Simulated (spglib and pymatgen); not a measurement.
An unreduced description of a crystal follows.

```cif
data_Dy2Ni2Sn
_chemical_formula_sum 'Dy2 Ni2 Sn1'
_space_group_name_H-M_alt 'P 1'
_space_group_IT_number 1
_cell_length_a 5.41058
_cell_length_b 8.22292
_cell_length_c 5.41058
_cell_angle_alpha 40.545
_cell_angle_beta 62.340
_cell_angle_gamma 40.545
loop_
_space_group_symop_operation_xyz
  'x, y, z'
loop_
_atom_site_label
_atom_site_type_symbol
_atom_site_fract_x
_atom_site_fract_y
_atom_site_fract_z
_atom_site_occupancy
Dy1 Dy 0.59029 0.31681 0.04687 1
Dy2 Dy 0.59029 0.91139 0.04687 1
Ni1 Ni 0.87939 0.61410 0.75777 1
Ni2 Ni 0.30119 0.61410 0.33597 1
Sn1 Sn 0.09029 0.11410 0.54687 1
```

Q: Reduce this cell to its standard setting and name the space group.

A: Orthorhombic, point group mmm, Pearson symbol oI10; the primitive cell holds 5 atoms. Sites, in one of the equivalent choices of origin:

Space group Immm (No. 71); a = 4.256 Å, b = 5.601 Å, c = 8.223 Å, α = 90.00°, β = 90.00°, γ = 90.00°

| atom | site | symmetry | x | y | z |
|---|---|---|---|---|---|
| Dy | 4j | mm2 | 0.0000 | 0.5000 | 0.2027 |
| Ni | 4h | m2m | 0.0000 | 0.2109 | 0.5000 |
| Sn | 2a | mmm | 0.0000 | 0.0000 | 0.0000 |

The structure is the DFT-relaxed one (GGA, GGA+U or r2SCAN) of Materials Project entry mp-1207036. Analysis: spglib and pymatgen, 0.01 Å.
